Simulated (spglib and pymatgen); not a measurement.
**Tb5S7 in C2/m**

Space group C2/m (No. 12); a = 12.886 Å, b = 3.818 Å, c = 11.628 Å, α = γ = 90.00°, β = 104.72°

```tsv
atom	site	symmetry	x	y	z
Tb	2a	2/m	0.0000	0.0000	0.0000
Tb	4i	m	0.1117	0.0000	0.4213
Tb	4i	m	0.3005	0.0000	0.1884
S	2d	2/m	0.0000	0.5000	0.5000
S	4i	m	0.1591	0.5000	0.0512
S	4i	m	0.0414	0.0000	0.7850
S	4i	m	0.2593	0.0000	0.6475
```

**Question.** Generate every atomic position in the conventional cell.

**Answer.** 24 atoms, in fractional coordinates:

| atom | x | y | z |
|---|---|---|---|
| Tb | 0.0000 | 0.0000 | 0.0000 |
| Tb | 0.5000 | 0.5000 | 0.0000 |
| Tb | 0.1117 | 0.0000 | 0.4213 |
| Tb | 0.3883 | 0.5000 | 0.5787 |
| Tb | 0.6117 | 0.5000 | 0.4213 |
| Tb | 0.8883 | 0.0000 | 0.5787 |
| Tb | 0.1995 | 0.5000 | 0.8116 |
| Tb | 0.3005 | 0.0000 | 0.1884 |
| Tb | 0.6995 | 0.0000 | 0.8116 |
| Tb | 0.8005 | 0.5000 | 0.1884 |
| S | 0.0000 | 0.5000 | 0.5000 |
| S | 0.5000 | 0.0000 | 0.5000 |
| S | 0.1591 | 0.5000 | 0.0512 |
| S | 0.3409 | 0.0000 | 0.9488 |
| S | 0.6591 | 0.0000 | 0.0512 |
| S | 0.8409 | 0.5000 | 0.9488 |
| S | 0.0414 | 0.0000 | 0.7850 |
| S | 0.4586 | 0.5000 | 0.2150 |
| S | 0.5414 | 0.5000 | 0.7850 |
| S | 0.9586 | 0.0000 | 0.2150 |
| S | 0.2407 | 0.5000 | 0.3525 |
| S | 0.2593 | 0.0000 | 0.6475 |
| S | 0.7407 | 0.0000 | 0.3525 |
| S | 0.7593 | 0.5000 | 0.6475 |

Structure: Materials Project mp-1095641, relaxed with DFT. By spglib and pymatgen, symprec 0.01 Å.
